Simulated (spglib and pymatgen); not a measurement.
Space group I4/mmm (No. 139); a = b = 3.896 Å, c = 8.037 Å, α = β = γ = 90.00°

```csv
atom,site,symmetry,x,y,z
Pt,4d,-4m2,0.0000,0.5000,0.2500
Pt,2b,4/mmm,0.0000,0.0000,0.5000
W,2a,4/mmm,0.0000,0.0000,0.0000
```

### Question
Decompose the zone-centre vibrations into irreducible representations and say which are IR or Raman active.

### Answer
Point group 4/mmm, 4 atoms in the primitive cell, 12 modes. Γ = B1g + Eg + 3A2u + 3Eu. Acoustic: A2u + Eu. IR active: 2A2u + 2Eu. Raman active: B1g + Eg. Silent: none. (Labels as in phonopy's character tables, standard setting.)

### Question
Can this crystal be polar, piezoelectric or chiral, and how many independent tensor components has it?

### Answer
```
Property                                                                               Result
------------------------  -------------------------------------------------------------------
Point group                                                                             4/mmm
Centre of inversion                                                                       yes
Chiral (Sohncke) group                                                                     no
Spontaneous polarisation                                                            forbidden
Dielectric tensor                                       2 independent; non-zero ε11, ε22, ε33
Piezoelectric tensor                                                                 all zero
Elastic tensor            6 independent; non-zero C11, C12, C13, C22, C23, C33, C44, C55, C66
```

(Cartesian frame: a along x, b in the xy plane; Voigt indices.)

Coordinates from mp-862798 of the Materials Project (computed, not measured). (spglib and pymatgen; tolerance 0.01 Å.)
